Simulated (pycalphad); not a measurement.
## Effect of Li content in Al-Li-Mg

All values are pycalphad results on the COST 507 light-alloy database (1999) (1 atm), not direct measurements. The data set is of 1999 and partly superseded. Phase fractions are per mole of atoms.

```
alloy                    liquidus (K)  first solid  solidus (K)  phases at 620 K
-----------------------  ------------  -----------  -----------  ---------------
Al-0.06Li-3.43Mg (at.%)           918          fcc          884         fcc 1.00
Al-0.23Li-3.43Mg (at.%)           918          fcc          883         fcc 1.00
Al-0.34Li-3.43Mg (at.%)           918          fcc          883         fcc 1.00
Al-0.69Li-3.43Mg (at.%)           918          fcc          883         fcc 1.00
Al-0.92Li-3.43Mg (at.%)           918          fcc          882         fcc 1.00
```
